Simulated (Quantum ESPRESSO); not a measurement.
## E(M) of AlFe2

Aim: the energy of AlFe2 as a function of the total spin moment of its primitive cell.

Calculated with Quantum ESPRESSO 7.5; PBE; plane waves with GBRV 1.5 PBE potentials, no spin-orbit coupling.

## (1) The structure

Symmetry: P6/mmm, No. 191, hexagonal system. Conventional cell: a = 4.135 Å, b = 4.135 Å, c = 2.552 Å, α = 90.00°, β = 90.00°, γ = 120.00°. Nearest to Al lie 2 Al at 2.55 Å and 12 Fe at 2.71 Å. Nearest to Fe lie 5 Fe at 2.39 to 2.55 Å and 6 Al at 2.71 Å. Farther neighbours are not listed.

The cell comes from Materials Project 2023-11-01, a database of computed structures, and need not be the stable phase.

## (2) No moment imposed

Input file pw.in:

```
&CONTROL
  calculation = 'scf'
  prefix = 'pwscf'
  outdir = './tmp'
  pseudo_dir = './pseudo'
  disk_io = 'nowf'
  tprnfor = .true.
  tstress = .true.
/
&SYSTEM
  ibrav = 0
  celldm(1) = 8
  nat = 3
  ntyp = 2
  ecutwfc = 40
  ecutrho = 280
  nbnd = 28
  occupations = 'smearing'
  smearing = 'fd'
  degauss = 0.00734986
  nspin = 2
  starting_magnetization(1) = 0
  starting_magnetization(2) = 0.175
/
&ELECTRONS
  conv_thr = 6d-09
  electron_maxstep = 150
  mixing_beta = 0.3
/
ATOMIC_SPECIES
Al     26.9815 al_pbe_v1.uspp.F.UPF
Fe     55.8450 fe_pbe_v1.5.uspp.F.UPF
CELL_PARAMETERS alat
   0.9767338175202    0.0000000000000    0.0000000000000
  -0.4883669087601    0.8458762987189    0.0000000000000
   0.0000000000000    0.0000000000000    0.6028703493403
ATOMIC_POSITIONS crystal
Al      0.0000000000    0.0000000000    0.0000000000
Fe      0.3333333300    0.6666666700    0.5000000000
Fe      0.6666666700    0.3333333300    0.5000000000
K_POINTS automatic
10 10 10 0 0 0
```

Launch:

```bash
OMP_NUM_THREADS=1 mpirun -n 2 pw.x -nk 2 -in pw.in > pw.out
```

Log:

```text
Program PWSCF v.7.5 starts

     Message from routine setup:
     using ibrav=0 with symmetry is DISCOURAGED, use correct ibrav instead

     K-points division:     npool     =       2
     Subspace diagonalization in iterative solution of the eigenvalue problem:

     G-vector sticks info
     --------------------
     sticks:   dense  smooth     PW     G-vecs:    dense   smooth      PW
     Sum        1165     673    211                20197     8695    1577

     Using Slab Decomposition

     bravais-lattice index     =            0
     lattice parameter (alat)  =       8.0000  a.u.
     unit-cell volume          =     255.0216 (a.u.)^3
     number of atoms/cell      =            3
     number of atomic types    =            2
     number of electrons       =        35.00
     number of Kohn-Sham states=           28
     kinetic-energy cutoff     =      40.0000  Ry
     charge density cutoff     =     280.0000  Ry
     scf convergence threshold =      6.0E-09
     mixing beta               =       0.3000
     number of iterations used =            8  plain     mixing
     Exchange-correlation=  SLA  PW   PBX  PBC
                           (   1   4   3   4   0   0   0)

     celldm(1)=   8.000000  celldm(2)=   0.000000  celldm(3)=   0.000000
     celldm(4)=   0.000000  celldm(5)=   0.000000  celldm(6)=   0.000000

     crystal axes: (cart. coord. in units of alat)
               a(1) = (   0.976734   0.000000   0.000000 )
               a(2) = (  -0.488367   0.845876   0.000000 )
               a(3) = (   0.000000   0.000000   0.602870 )

     reciprocal axes: (cart. coord. in units 2 pi/alat)
               b(1) = (  1.023820  0.591103 -0.000000 )
               b(2) = (  0.000000  1.182206  0.000000 )
               b(3) = (  0.000000 -0.000000  1.658731 )

     PseudoPot. # 1 for Al read from file:
     al_pbe_v1.uspp.F.UPF
     Pseudo is Ultrasoft + core correction, Zval =  3.0
     Generated by new atomic code, or converted to UPF format
     Using radial grid of  893 points,  3 beta functions with:
                l(1) =   0
                l(2) =   1
                l(3) =   2
     Q(r) pseudized with  8 coefficients,  rinner =    0.900   0.900   0.900
                                                       0.900   0.900

     PseudoPot. # 2 for Fe read from file:
     fe_pbe_v1.5.uspp.F.UPF
     Pseudo is Ultrasoft + core correction, Zval = 16.0
     Generated by new atomic code, or converted to UPF format
     Using radial grid of  861 points,  6 beta functions with:
                l(1) =   0
                l(2) =   0
                l(3) =   1
                l(4) =   1
                l(5) =   2
                l(6) =   2
     Q(r) pseudized with  8 coefficients,  rinner =    1.000   1.000   1.000
                                                       1.000   1.000

     atomic species   valence    mass     pseudopotential
     Al                3.00    26.98150     Al( 1.00)
     Fe               16.00    55.84500     Fe( 1.00)

     Starting magnetic structure
     atomic species   magnetization
     Al              0.000
     Fe              0.175

     24 Sym. Ops., with inversion, found

   Cartesian axes

     site n.     atom                  positions (alat units)
         1        Al     tau(   1) = (   0.0000000   0.0000000   0.0000000  )
         2        Fe     tau(   2) = (  -0.0000000   0.5639175   0.3014352  )
         3        Fe     tau(   3) = (   0.4883669   0.2819588   0.3014352  )

     number of k points=    84  Fermi-Dirac smearing, width (Ry)=  0.0073
                       cart. coord. in units 2pi/alat
        k(    1) = (   0.0000000   0.0000000   0.0000000), wk =   0.0010000
        k(    2) = (   0.0000000   0.0000000   0.1658731), wk =   0.0020000
        k(    3) = (   0.0000000   0.0000000   0.3317463), wk =   0.0020000
        k(    4) = (   0.0000000   0.0000000   0.4976194), wk =   0.0020000
        k(    5) = (   0.0000000   0.0000000   0.6634926), wk =   0.0020000
        [... 79 further k-points ...]

     Dense  grid:    20197 G-vectors     FFT dimensions: (  45,  45,  25)

     Smooth grid:     8695 G-vectors     FFT dimensions: (  32,  32,  20)

     Check: negative core charge=   -0.000041
     Generating pointlists ...
     new r_m :   0.2487 (alat units)  1.9895 (a.u.) for type    1
     new r_m :   0.2326 (alat units)  1.8609 (a.u.) for type    2

     Initial potential from superposition of free atoms

     starting charge      32.9975, renormalised to      35.0000
     Starting wfcs are   30 randomized atomic wfcs

     Self-consistent Calculation

     iteration #  1     ecut=    40.00 Ry     beta= 0.30
     Davidson diagonalization with overlap
     ethr =  1.00E-02,  avg # of iterations =  4.1

     total energy              =    -505.55759184 Ry
     estimated scf accuracy    <       6.47368908 Ry

     total magnetization       =     3.43 Bohr mag/cell
     absolute magnetization    =     3.60 Bohr mag/cell

     iteration #  2     ecut=    40.00 Ry     beta= 0.30
     Davidson diagonalization with overlap
     ethr =  1.00E-02,  avg # of iterations =  2.1

     total energy              =    -507.02326330 Ry
     estimated scf accuracy    <       3.05209324 Ry

     total magnetization       =     3.52 Bohr mag/cell
     absolute magnetization    =     3.79 Bohr mag/cell

     iteration #  3     ecut=    40.00 Ry     beta= 0.30
     Davidson diagonalization with overlap
     ethr =  8.72E-03,  avg # of iterations =  1.0

     total energy              =    -507.42206579 Ry
     estimated scf accuracy    <       0.03894886 Ry

     total magnetization       =     4.42 Bohr mag/cell
     absolute magnetization    =     4.63 Bohr mag/cell

     [... further iterations left out ...]

     iteration # 10     ecut=    40.00 Ry     beta= 0.30
     Davidson diagonalization with overlap
     ethr =  2.26E-08,  avg # of iterations =  1.3

     total energy              =    -507.43172090 Ry
     estimated scf accuracy    <       0.00000373 Ry

     total magnetization       =     4.52 Bohr mag/cell
     absolute magnetization    =     4.85 Bohr mag/cell

     iteration # 11     ecut=    40.00 Ry     beta= 0.30
     Davidson diagonalization with overlap
     ethr =  1.07E-08,  avg # of iterations =  1.6

     total energy              =    -507.43172310 Ry
     estimated scf accuracy    <       0.00000020 Ry

     total magnetization       =     4.53 Bohr mag/cell
     absolute magnetization    =     4.86 Bohr mag/cell

     iteration # 12     ecut=    40.00 Ry     beta= 0.30
     Davidson diagonalization with overlap
     ethr =  5.67E-10,  avg # of iterations =  2.0

     total energy              =    -507.43172328 Ry
     estimated scf accuracy    <       0.00000001 Ry

     total magnetization       =     4.53 Bohr mag/cell
     absolute magnetization    =     4.86 Bohr mag/cell

     iteration # 13     ecut=    40.00 Ry     beta= 0.30
     Davidson diagonalization with overlap
     ethr =  3.56E-11,  avg # of iterations =  2.0

     Magnetic moment per site  (integrated on atomic sphere of radius R)
     atom   1 (R=0.249)  charge=  1.3172  magn= -0.0708
     atom   2 (R=0.233)  charge= 14.2388  magn=  2.2841
     atom   3 (R=0.233)  charge= 14.2388  magn=  2.2841

     End of self-consistent calculation

     Number of k-points >= 100: set verbosity='high' to print the bands.

     the Fermi energy is    14.6337 ev

!    total energy              =    -507.43172334 Ry
     estimated scf accuracy    <          2.9E-09 Ry
     smearing contrib. (-TS)   =      -0.00544707 Ry
     internal energy E=F+TS    =    -507.42627627 Ry

     The total energy is F=E-TS. E is the sum of the following terms:
     one-electron contribution =    -321.58225799 Ry
     hartree contribution      =     177.78636028 Ry
     xc contribution           =     -62.85976209 Ry
     ewald contribution        =    -300.77061648 Ry

     total magnetization       =     4.53 Bohr mag/cell
     absolute magnetization    =     4.86 Bohr mag/cell

     convergence has been achieved in  13 iterations

     Forces acting on atoms (cartesian axes, Ry/au):

     atom    1 type  1   force =     0.00000000    0.00000000    0.00000000
     atom    2 type  2   force =     0.00000000    0.00000000    0.00000000
     atom    3 type  2   force =     0.00000000    0.00000000    0.00000000

     Total force =     0.000000     Total SCF correction =     0.000000

     Computing stress (Cartesian axis) and pressure

          total   stress  (Ry/bohr**3)                   (kbar)     P=        3.04
   0.00002775  -0.00000000   0.00000000            4.08       -0.00        0.00
  -0.00000000   0.00002775  -0.00000000           -0.00        4.08       -0.00
   0.00000000   0.00000000   0.00000648            0.00        0.00        0.95

=------------------------------------------------------------------------------=
   JOB DONE.
=------------------------------------------------------------------------------=
```

It took 23 s on 2 MPI ranks of Intel Xeon 6975P-C (Granite Rapids), shared host; peak memory 0.27 GiB; 47 s of CPU time.

Spin moment in the atom's sphere by atom:

```csv
atom,spin moment in the atom's sphere (μB)
Al1,-0.07
Fe2,2.28
Fe3,2.28
```

This step gave:

```yaml
smearing_term_ts: 0.07411 eV
pressure: 0.3039 GPa
magnetization: 4.53 μB
absolute_magnetization: 4.862 μB
final_state: ferromagnetic
```

## (3) Moment fixed at 0 μB

The two spin channels are filled to separate Fermi energies, so that the total moment meets the target. Half of the up one less the down one is the slope dE/dM.

Edit pw.in of step 2 so:

```diff
@@ -22,3 +22,4 @@
   starting_magnetization(1) = 0
-  starting_magnetization(2) = 0.175
+  starting_magnetization(2) = 0.0088
+  tot_magnetization = 0
 /
```

Log:

```text
     [... lines left out ...]
Program PWSCF v.7.5 starts
     [... lines left out ...]
     number of atoms/cell      =            3
     [... lines left out ...]
     number of electrons       =        35.00 (up:  17.50, down:  17.50)
     number of Kohn-Sham states=           28
     kinetic-energy cutoff     =      40.0000  Ry
     charge density cutoff     =     280.0000  Ry
     scf convergence threshold =      6.0E-09
     [... lines left out ...]
     24 Sym. Ops., with inversion, found
     [... lines left out ...]
     number of k points=    84  Fermi-Dirac smearing, width (Ry)=  0.0073
     [... lines left out ...]
     iteration # 12     ecut=    40.00 Ry     beta= 0.30
     [... lines left out ...]
     Magnetic moment per site  (integrated on atomic sphere of radius R)
     atom   1 (R=0.249)  charge=  1.3017  magn=  0.0000
     atom   2 (R=0.233)  charge= 14.2509  magn= -0.0000
     atom   3 (R=0.233)  charge= 14.2509  magn= -0.0000
     [... lines left out ...]
     the spin up/dw Fermi energies are    14.2771   14.2771 ev
!    total energy              =    -507.38685104 Ry
     estimated scf accuracy    <          9.2E-10 Ry
     smearing contrib. (-TS)   =      -0.01379185 Ry
     [... lines left out ...]
     total magnetization       =    -0.00 Bohr mag/cell
     absolute magnetization    =     0.00 Bohr mag/cell
     convergence has been achieved in  12 iterations
     [... lines left out ...]
     Total force =     0.000000     Total SCF correction =     0.000000
     [... lines left out ...]
          total   stress  (Ry/bohr**3)                   (kbar)     P=     -133.67
     [... lines left out ...]
```

It took 22 s on 2 MPI ranks; peak memory 0.27 GiB; 44 s of CPU time.

Read from the output:

```yaml
magnetization: 0 μB
absolute_magnetization: 0 μB
half_the_difference_of_the_two_fermi_energies: 0 meV
largest_moment: 0 μB
```

## (4) Moment fixed at 0.611 μB

Edit pw.in of step 3 so:

```diff
@@ -16,3 +16,3 @@
   ecutrho = 280
-  nbnd = 28
+  nbnd = 29
   occupations = 'smearing'
@@ -22,4 +22,4 @@
   starting_magnetization(1) = 0
-  starting_magnetization(2) = 0.0088
-  tot_magnetization = 0
+  starting_magnetization(2) = 0.0191
+  tot_magnetization = 0.611
 /
```

Log:

```text
     [... lines left out ...]
Program PWSCF v.7.5 starts
     [... lines left out ...]
     number of atoms/cell      =            3
     [... lines left out ...]
     number of electrons       =        35.00 (up:  17.81, down:  17.19)
     number of Kohn-Sham states=           29
     kinetic-energy cutoff     =      40.0000  Ry
     charge density cutoff     =     280.0000  Ry
     scf convergence threshold =      6.0E-09
     [... lines left out ...]
     24 Sym. Ops., with inversion, found
     [... lines left out ...]
     number of k points=    84  Fermi-Dirac smearing, width (Ry)=  0.0073
     [... lines left out ...]
     iteration # 13     ecut=    40.00 Ry     beta= 0.30
     [... lines left out ...]
     Magnetic moment per site  (integrated on atomic sphere of radius R)
     atom   1 (R=0.249)  charge=  1.3020  magn= -0.0185
     atom   2 (R=0.233)  charge= 14.2509  magn=  0.3228
     atom   3 (R=0.233)  charge= 14.2509  magn=  0.3228
     [... lines left out ...]
     the spin up/dw Fermi energies are    14.2085   14.3556 ev
!    total energy              =    -507.38849721 Ry
     estimated scf accuracy    <          1.2E-09 Ry
     smearing contrib. (-TS)   =      -0.01374516 Ry
     [... lines left out ...]
     total magnetization       =     0.61 Bohr mag/cell
     absolute magnetization    =     0.71 Bohr mag/cell
     convergence has been achieved in  13 iterations
     [... lines left out ...]
     Total force =     0.000000     Total SCF correction =     0.000000
     [... lines left out ...]
          total   stress  (Ry/bohr**3)                   (kbar)     P=     -130.63
     [... lines left out ...]
```

Elapsed: 24 s, on 2 MPI ranks; peak memory 0.28 GiB.

Spin moment in the atom's sphere by atom:

```csv
atom,spin moment in the atom's sphere (μB)
Al1,-0.018
Fe2,0.323
Fe3,0.323
```

Read from the output:

| Property | Result |
| --- | --- |
| magnetization | 0.611 μB |
| absolute magnetization | 0.71 μB |
| half the difference of the two Fermi energies | -73.6 meV |

## (5) Moment fixed at 1.223 μB

Edit pw.in of step 4 so:

```diff
@@ -22,4 +22,4 @@
   starting_magnetization(1) = 0
-  starting_magnetization(2) = 0.0191
-  tot_magnetization = 0.611
+  starting_magnetization(2) = 0.0382
+  tot_magnetization = 1.223
 /
```

Log:

```text
     [... lines left out ...]
Program PWSCF v.7.5 starts
     [... lines left out ...]
     number of atoms/cell      =            3
     [... lines left out ...]
     number of electrons       =        35.00 (up:  18.11, down:  16.89)
     number of Kohn-Sham states=           29
     kinetic-energy cutoff     =      40.0000  Ry
     charge density cutoff     =     280.0000  Ry
     scf convergence threshold =      6.0E-09
     [... lines left out ...]
     24 Sym. Ops., with inversion, found
     [... lines left out ...]
     number of k points=    84  Fermi-Dirac smearing, width (Ry)=  0.0073
     [... lines left out ...]
     iteration # 13     ecut=    40.00 Ry     beta= 0.30
     [... lines left out ...]
     Magnetic moment per site  (integrated on atomic sphere of radius R)
     atom   1 (R=0.249)  charge=  1.3027  magn= -0.0367
     atom   2 (R=0.233)  charge= 14.2508  magn=  0.6455
     atom   3 (R=0.233)  charge= 14.2508  magn=  0.6455
     [... lines left out ...]
     the spin up/dw Fermi energies are    14.1514   14.4443 ev
!    total energy              =    -507.39345898 Ry
     estimated scf accuracy    <          2.8E-09 Ry
     smearing contrib. (-TS)   =      -0.01333449 Ry
     [... lines left out ...]
     total magnetization       =     1.22 Bohr mag/cell
     absolute magnetization    =     1.42 Bohr mag/cell
     convergence has been achieved in  13 iterations
     [... lines left out ...]
     Total force =     0.000000     Total SCF correction =     0.000000
     [... lines left out ...]
          total   stress  (Ry/bohr**3)                   (kbar)     P=     -121.97
     [... lines left out ...]
```

Elapsed: 24 s, on 2 MPI ranks; peak memory 0.28 GiB.

This step gave:

```yaml
magnetization: 1.223 μB
absolute_magnetization: 1.418 μB
half_the_difference_of_the_two_fermi_energies: -146.5 meV
largest_moment: 0.6455 μB
```

## (6) What a mistake does

One input was spoiled on purpose, to see how the program answers.

Input file pw.in:

```
&CONTROL
  calculation = 'scf'
  prefix = 'pwscf'
  outdir = './tmp'
  pseudo_dir = './pseudo'
  disk_io = 'nowf'
  tprnfor = .true.
  tstress = .true.
/
&SYSTEM
  ibrav = 0
  nat = 3
  ntyp = 2
  ecutwfc = 40
  ecutrho = 280
  nbnd = 28
  occupations = 'smearing'
  smearing = 'fd'
  degauss = 0.00734986
  nspin = 2
  starting_magnetization(1) = 0
  starting_magnetization(2) = 0.175
/
&ELECTRONS
  conv_thr = 6d-09
  electron_maxstep = 100
  mixing_beta = 0.3
/
ATOMIC_SPECIES
Al     26.9815 al_pbe_v1.uspp.F.UPF
Fe     55.8450 fe_pbe_v1.5.uspp.F.UPF
CELL_PARAMETERS angstrom
   4.1349222188    0.0000000000    0.0000000000
  -2.0674611094    3.5809476842    0.0000000000
   0.0000000000    0.0000000000    2.5522020000
ATOMIC_POSITIONS crystal
Al      0.0000000000    0.0000000000    0.0000000000
Fe      0.3333333300    0.6666666700    0.5000000000
Fe      0.6666666700    0.3333333300    0.5000000000
K_POINTS automatic
0 10 10 0 0 0
```

Log:

```text
     [... lines left out ...]
Program PWSCF v.7.5 starts
     Error in routine card_kpoints (1):
     invalid values for nk1, nk2, nk3
 %%%%%%%%%%%%%%%%%%%%%%%%%%%%%%%%%%%%%%%%%%%%%%%%%%%%%%%%%%%%%%%%%%%%%%%%%%%%%%
     stopping ...
```

Run time: 0.68 s. Hardware: 2 MPI ranks; peak memory 0.05 GiB.

The run ended with an error.

The program's message: “card_kpoints (1): invalid values for nk1, nk2, nk3”

The fault put into the input: a mesh with a zero.

## (7) E(M)

The runs not shown differ in the target, the start and the number of states alone. The point at 4.53 μB is the free run, entered with slope zero.

Table of energy over the lowest by total spin moment:

```csv
total spin moment (μB a cell),energy over the lowest (meV a cell)
0.00,611
0.61,588
1.22,521
1.83,411
2.45,275
3.06,163
3.67,74.4
4.28,8.75
4.53,0
4.89,23.6
5.50,196
6.12,615
```

dE/dM against total spin moment:

```csv
total spin moment (μB a cell),dE/dM (meV/μB)
0.00,0.0189
0.61,-73.6
1.22,-146
1.83,-209
2.45,-219
3.06,-155
3.67,-134
4.28,-65.5
4.53,0
4.89,138
5.50,466
6.12,1018
```

The largest site moment by total spin moment:

```csv
total spin moment (μB a cell),largest site moment (μB)
0.00,2.3e-5
0.61,0.323
1.22,0.646
1.83,0.966
2.45,1.28
3.06,1.58
3.67,1.88
4.28,2.17
4.53,2.28
4.89,2.43
5.50,2.67
6.12,2.87
```

## (8) Outcome

* moment of the free run: 4.53 μB a cell
* energy at zero total moment: 611 meV a cell over the lowest
* ΔE/ΔM² from the lowest point to 4.89 and to 4.28 μB: 179 and 140 meV/μB²

What this shows: At zero total moment the site moments vanish, so the 611 meV a cell is the energy of forming them. The points show one minimum alone. All runs start parallel; opposed orders may lie lower. Energies are free energies at an electronic temperature of 1160 K, which lowers moments and differences where the moments are itinerant.

[Logs and program files are shortened in this print: banners, set-up blocks, solver, clock and traceback lines can be left out without a mark of their own.]

[Logs are printed without paths, hosts, clocks, repeated set-up lines and the standing remarks that a program may print on its own settings, such as how far it seeks lower states.]

[Hosts, paths, dates, database ids (printed as entryN), source tags and the programs' standing remarks are cut or masked in the printed files.]

[Where a cell is said to come from a database of computed structures, the database is the Materials Project.]
